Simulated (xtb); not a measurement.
Br$_{2}$Pb, charge -1, doublet, from a rough starting geometry (GFN-xTB shapes and energies of metal compounds can be far from the true ones) (a state made from the parent by changing its charge; the spin is typed, not shown lowest); GFN2-xTB (xtb 6.7.1).

The xtb input:
```
$ xtb mol.xyz --gfn 2 --chrg -1 --uhf 1 --opt vtight --json

# file mol.xyz
3

Pb     0.01898829    -0.02872707     1.10693202
Br     1.14058561    -1.68471073    -0.54461578
Br    -1.12399536     1.64069901    -0.54490654
```

Output, abridged:

```
   ID    Z sym.   atoms
    1   82 Pb     1
    2   35 Br     2, 3

           -------------------------------------------------
          |                Calculation Setup                |
           -------------------------------------------------

           -------------------------------------------------
          |                 G F N 2 - x T B                 |
           -------------------------------------------------

          ...................................................
          :                      SETUP                      :
          :.................................................:
          :  # basis functions                  24          :
          :  # atomic orbitals                  22          :
          :  # shells                            8          :
          :  # electrons                        19          :
          :  max. iterations                   250          :
          :  Hamiltonian                  GFN2-xTB          :
          :  restarted?                      false          :
          :  GBSA solvation                  false          :
          :  PC potential                    false          :
          :  electronic temp.          300.0000000     K    :
          :  accuracy                    1.0000000          :
          :  -> integral cutoff          0.2500000E+02      :
          :  -> integral neglect         0.1000000E-07      :
          :  -> SCF convergence          0.1000000E-05 Eh   :
          :  -> wf. convergence          0.1000000E-03 e    :
          :  Broyden damping             0.4000000          :
          :  net charge                         -1          :
          :  unpaired electrons                  1          :
          ...................................................

 iter      E             dE          RMSdq      gap      omega  full diag
   1    -10.7971660 -0.107972E+02  0.221E+01    4.17       0.0  T
   2    -10.8050779 -0.791194E-02  0.138E+01    4.02       1.0  T
   3    -10.8074526 -0.237469E-02  0.172E+00    4.00       1.0  T
   4    -10.8077540 -0.301362E-03  0.128E+00    4.00       1.0  T
   5    -10.8081898 -0.435810E-03  0.384E-01    3.98       1.0  T
   6    -10.8082107 -0.208835E-04  0.633E-02    3.97       1.0  T
   7    -10.8082120 -0.128233E-05  0.240E-02    3.97       2.4  T
   8    -10.8082121 -0.160152E-06  0.872E-03    3.97       6.6  T
   9    -10.8082121 -0.578096E-08  0.508E-03    3.97      11.4  T
  10    -10.8082121 -0.386856E-08  0.128E-03    3.97      45.2  T
  11    -10.8082121 -0.399275E-09  0.734E-04    3.97      78.7  T
  12    -10.8082121 -0.251656E-09  0.236E-04    3.97     245.1  T

   *** convergence criteria satisfied after 12 iterations ***

         :::::::::::::::::::::::::::::::::::::::::::::::::::::
         ::                     SUMMARY                     ::
         :::::::::::::::::::::::::::::::::::::::::::::::::::::
         :: total energy             -10.806314986468 Eh    ::
         :: gradient norm              0.044625026659 Eh/a0 ::
         :: HOMO-LUMO gap              3.972524399124 eV    ::
         ::.................................................::
         :: SCC energy               -10.808212087129 Eh    ::
         :: -> isotropic ES            0.139951214303 Eh    ::
         :: -> anisotropic ES         -0.007687502871 Eh    ::
         :: -> anisotropic XC         -0.018292579555 Eh    ::
         :: -> dispersion             -0.002690963041 Eh    ::
         :: repulsion energy           0.001897100661 Eh    ::
         :: add. restraining           0.000000000000 Eh    ::
         :: total charge              -1.000000000000 e     ::
         :::::::::::::::::::::::::::::::::::::::::::::::::::::

      -----------------------------------------------------------
     |                   =====================                   |
     |                        A N C O P T                        |
     |                   =====================                   |
     |               Approximate Normal Coordinate               |
     |                Rational Function Optimizer                |
      -----------------------------------------------------------
      -----------------------------------------------------------
     |                   =====================                   |
     |                        A N C O P T                        |
     |                   =====================                   |
     |               Approximate Normal Coordinate               |
     |                Rational Function Optimizer                |
      -----------------------------------------------------------

          ...................................................
          :                      SETUP                      :
          :.................................................:
          :   optimization level         verytight          :
          :   max. optcycles                   200          :
          :   ANC micro-cycles                  20          :
          :   degrees of freedom                 3          :
          :.................................................:
          :   RF solver                   davidson          :
          :   write xtbopt.log                true          :
          :   linear?                        false          :
          :   energy convergence         0.1000000E-06 Eh   :
          :   grad. convergence          0.2000000E-03 Eh/α :
          :   maxmium RF displ.          1.0000000          :
          :   Hlow (freq-cutoff)         0.1000000E-01      :
          :   Hmax (freq-cutoff)         5.0000000          :
          :   S6 in model hess.         20.0000000          :
          ...................................................

generating ANC from exact Hessian ...
Using Lindh-Hessian (1995)
 Shifting diagonal of input Hessian by    8.8138081823624717E-003
 Lowest  eigenvalues of input Hessian
[...]
 * total energy  :   -10.8063150 Eh     change       -0.2001777E-10 Eh
 * total energy  :   -10.8040079 Eh     change        0.2307052E-02 Eh
 * total energy  :   -10.8122227 Eh     change       -0.8214785E-02 Eh
 * total energy  :   -10.8132745 Eh     change       -0.1051813E-02 Eh
 * total energy  :   -10.8135175 Eh     change       -0.2429924E-03 Eh
 * total energy  :   -10.8135957 Eh     change       -0.7813359E-04 Eh
 * total energy  :   -10.8136641 Eh     change       -0.6839343E-04 Eh
 * total energy  :   -10.8136650 Eh     change       -0.9264846E-06 Eh
 * total energy  :   -10.8136652 Eh     change       -0.1874496E-06 Eh
 * total energy  :   -10.8136652 Eh     change       -0.3479435E-08 Eh
   *** GEOMETRY OPTIMIZATION CONVERGED AFTER 10 ITERATIONS ***
[...]
          :  PC potential                    false          :
          :  electronic temp.          300.0000000     K    :
          :  accuracy                    1.0000000          :
          :  -> integral cutoff          0.2500000E+02      :
          :  -> integral neglect         0.1000000E-07      :
          :  -> SCF convergence          0.1000000E-05 Eh   :
          :  -> wf. convergence          0.1000000E-03 e    :
          :  Broyden damping             0.4000000          :
          :  net charge                         -1          :
          :  unpaired electrons                  1          :
          ...................................................

 iter      E             dE          RMSdq      gap      omega  full diag
   1    -10.8141737 -0.108142E+02  0.216E-04    2.48       0.0  T
   2    -10.8141737 -0.715694E-11  0.184E-04    2.48     313.7  T
   3    -10.8141737 -0.184102E-10  0.301E-05    2.48    1916.4  T

   *** convergence criteria satisfied after 3 iterations ***

         :::::::::::::::::::::::::::::::::::::::::::::::::::::
         ::                     SUMMARY                     ::
         :::::::::::::::::::::::::::::::::::::::::::::::::::::
         :: total energy             -10.813665169166 Eh    ::
         :: gradient norm              0.000002840885 Eh/a0 ::
         :: HOMO-LUMO gap              2.483284136078 eV    ::
         ::.................................................::
         :: SCC energy               -10.814173626226 Eh    ::
         :: -> isotropic ES            0.142821402758 Eh    ::
         :: -> anisotropic ES         -0.006201715463 Eh    ::
         :: -> anisotropic XC         -0.009831739874 Eh    ::
         :: -> dispersion             -0.002495643685 Eh    ::
         :: repulsion energy           0.000508457060 Eh    ::
         :: add. restraining           0.000000000000 Eh    ::
         :: total charge              -1.000000000000 e     ::
         :::::::::::::::::::::::::::::::::::::::::::::::::::::

           -------------------------------------------------
          |                Property Printout                |
           -------------------------------------------------

    * Orbital Energies and Occupations

         #    Occupation            Energy/Eh            Energy/eV
      -------------------------------------------------------------
         1        2.0000           -0.7321738             -19.9235
         2        2.0000           -0.6456394             -17.5687
         3        2.0000           -0.6421309             -17.4733
         4        2.0000           -0.2487992              -6.7702
         5        2.0000           -0.2355227              -6.4089
         6        2.0000           -0.2249711              -6.1218
         7        2.0000           -0.2185328              -5.9466
         8        2.0000           -0.2178325              -5.9275
         9        2.0000           -0.2174227              -5.9164
        10        1.0000           -0.1056305              -2.8744 (HOMO)
        11                         -0.0143714              -0.3911 (LUMO)
        12                          0.0819617               2.2303
        13                          0.2475942               6.7374
        14                          0.2481684               6.7530
        15                          0.2560867               6.9685
        16                          0.2561555               6.9703
        17                          0.2563238               6.9749
        18                          0.2563305               6.9751
        19                          0.2646791               7.2023
        20                          0.2744927               7.4693
        21                          0.3466176               9.4319
        22                          0.3719551              10.1214
      -------------------------------------------------------------
                  HL-Gap            0.0912590 Eh            2.4833 eV
             Fermi-level           -0.1107638 Eh           -3.0140 eV

     #   Z          covCN         q      C6AA      α(0)
     1  82 Pb       1.685     0.234   439.526    43.804
     2  35 Br       0.842    -0.617   202.735    22.957
     3  35 Br       0.842    -0.617   202.735    22.957

 Mol. C6AA /au·bohr⁶  :       2419.503820
 Mol. C8AA /au·bohr⁸  :     237822.195553
 Mol. α(0) /au        :         89.718004

Wiberg/Mayer (AO) data.
largest (>0.10) Wiberg bond orders for each atom

 ---------------------------------------------------------------------------
     #   Z sym  total        # sym  WBO       # sym  WBO       # sym  WBO
 ---------------------------------------------------------------------------
     1  82 Pb   1.259 --     3 Br   0.630     2 Br   0.630
     2  35 Br   0.647 --     1 Pb   0.630
     3  35 Br   0.647 --     1 Pb   0.630
 ---------------------------------------------------------------------------

Topologies differ in total number of bonds
Writing topology from bond orders to xtbtopo.mol

molecular dipole:
                 x           y           z       tot (Debye)
 q only:       -0.017       0.047       1.666
   full:       -0.015       0.048       2.421       6.154
molecular quadrupole (traceless):
                xx          xy          yy          xz          yz          zz
 q only:        0.692      15.944     -11.865       0.078      -0.149      11.172
  q+dip:        1.109      23.969     -17.768       0.114      -0.218      16.659
   full:       -0.796      21.175     -17.473       0.127      -0.208      18.269

optimized geometry written to: xtbopt.xyz

           -------------------------------------------------
          | TOTAL ENERGY              -10.813665169166 Eh   |
          | GRADIENT NORM               0.000002840885 Eh/α |
          | HOMO-LUMO GAP               2.483284136078 eV   |
           -------------------------------------------------

normal termination of xtb
```
